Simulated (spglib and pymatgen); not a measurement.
Ba(AlGa)$_{2}$: a form to analyse

A powder of Ba(AlGa)$_{2}$ is tetragonal.

Simulated powder pattern, Fe Kα, λ = 1.93735 Å (kinematic, ideal powder, no thermal factors, no anomalous dispersion; the 18 strongest lines at most, above 1 %, up to 2θ = 90°):

```
2θ (°)  I/Imax (%)
------  ----------
20.06           18
26.85          3.1
35.43           66
39.57          100
41.05           67
50.98           53
55.11          3.6
55.33          5.7
58.12           41
66.39           46
74.42          8.3
74.98           18
78.55          2.2
80.93           33
85.76           12
88.28           11
88.34          6.0
89.24           17
```

Q: What lattice and cell parameters give these lines?

A: Centring I, a = 4.5018 Å, b = 4.5018 Å, c = 11.1213 Å, α = 90.00°, β = 90.00°, γ = 90.00°. Lines: 20.06° (002), 26.85° (101), 35.43° (110), 39.57° (103), 41.05° (112), 50.98° (200), 55.11° (114), 55.33° (202), 58.12° (105), 66.39° (213), 74.42° (116), 74.98° (220), 78.55° (222), 80.93° (215), 85.76° (310), 88.28° (303), 88.34° (008), 89.24° (312). The structure behind the pattern has space group I4/mmm (No. 139); the lines alone need not fix it.

The structure is the DFT-relaxed one (GGA, GGA+U or r2SCAN) of Materials Project entry mp-1207061. Worked out with spglib and pymatgen to 0.01 Å.
